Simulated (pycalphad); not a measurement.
## Freezing of Al-Sn-Zn alloys with rising Sn

CALPHAD calculation (pycalphad, COST 507 light-alloy database (1999)), 1 atm. These are 1990s assessments: newer ones move some temperatures and phases. Amounts are mole fractions of atoms.

Scheil-Gulliver runs (no diffusion in the solid, steps of 2 K) beside full equilibrium.

```json
[
 {"alloy": "Al-7.055Sn-18.78Zn (wt.%)", "liquidus (K)": "889", "Scheil, half solid (K)": "867", "Scheil, 80 % solid (K)": "820", "Scheil, invariant end (K)": "471", "liquid left at that end": "0.02", "equilibrium solidus (K)": "471"},
 {"alloy": "Al-19.08Sn-16.93Zn (wt.%)", "liquidus (K)": "?", "Scheil, half solid (K)": "?", "Scheil, 80 % solid (K)": "?", "Scheil, invariant end (K)": "471", "liquid left at that end": "?", "equilibrium solidus (K)": "471"},
 {"alloy": "Al-24.25Sn-16.14Zn (wt.%)", "liquidus (K)": "868", "Scheil, half solid (K)": "837", "Scheil, 80 % solid (K)": "746", "Scheil, invariant end (K)": "471", "liquid left at that end": "0.09", "equilibrium solidus (K)": "471"},
 {"alloy": "Al-33.26Sn-14.76Zn (wt.%)", "liquidus (K)": "858", "Scheil, half solid (K)": "825", "Scheil, 80 % solid (K)": "647", "Scheil, invariant end (K)": "471", "liquid left at that end": "0.13", "equilibrium solidus (K)": "471"}
]
```

Problem. Complete the blanks.

Solution. 
- Al-19.08Sn-16.93Zn (wt.%), liquidus (K): 874
- Al-19.08Sn-16.93Zn (wt.%), Scheil, half solid (K): 844
- Al-19.08Sn-16.93Zn (wt.%), Scheil, 80 % solid (K): 774
- Al-19.08Sn-16.93Zn (wt.%), liquid left at that end: 0.07
